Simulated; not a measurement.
Subject: the energy of the reaction as written. Reaction: ZnInGaO4 (R3m) → cell A. Negative: the products are lower in energy.

Cell A: a slab of ZnInGaO4 (R3m) cut along (0001), 7 atoms, hexagonal cell of 3.36 Å (9.8 Å²), symmetry P3m1, 6.9 Å thick under 16 Å of vacuum, in-plane vectors held at the crystal's; planes from bottom to top: ZnO | O | In | O | Ga | O, its two faces unlike (dipole correction applied); all atoms within 0.5 Å of the crystal's sites, so no reconstruction; partly filled levels (a metallic host or states in the gap) with PBE; spin state with PBE: run without spin, k-point mesh 10×10×1.
```xyz
7
Lattice="3.3563 0.0000 0.0000 -1.6781 2.9066 0.0000 0.0000 0.0000 22.7400" Properties=species:S:1:pos:R:3 pbc="T T T"
Zn     0.0000     0.0000     8.3212
O      1.6781     0.9689     8.1705
In     1.6781     0.9689    11.4488
Ga     0.0000     1.9377    14.5828
O      0.0000     0.0000    10.5780
O      0.0000     1.9377    12.7423
O      1.6781     0.9689    15.0884
```

Reference: ZnInGaO4 (R3m), 7 atoms in the cell, a perfect crystal on lattice vectors that match the other cells', k-point mesh 10×10×4 on the run's own vectors.

All numbers come from an electronic-structure code, plane waves with PAW, its PAW set soft_1, cutoff 420 eV, 500 eV for r2SCAN. The structures are at rest with PBE, within the held lattices; other levels are single points on them. HSE06 runs on coarser k-point meshes, mended by the PBE difference between the two meshes. Some cells are metallic or hold partly filled levels, where a hybrid on a coarse mesh is less sure. Neutral cells; Fermi-Dirac smearing of at most 0.05 eV in the solids, energies taken to zero width. The lattices are those relaxed with PBE, so at other levels the solids can be strained, which adds to the spread. A dispersion term (D3(BJ), or D4 for r2SCAN) was computed beside these levels and is taken off wherever the name lacks it. Static lattices, no vibrational contributions. No structure search was made; lower ones may exist. The runs are scalar-relativistic, without spin-orbit coupling. Values are for these cell sizes.

Question: What is the computed value (PBE)?

Answer: 1.08 eV, for ZnInGaO4 (R3m) → cell A.

Question: How does the value move with the functional?

Answer: 
| Functional | value (eV) | less PBE |
|---|---|---|
| r2SCAN | 1.55 | 0.47 |
| HSE06 | 1.51 | 0.43 |

The levels span 0.47 eV, from PBE (1.08) to r2SCAN (1.55).
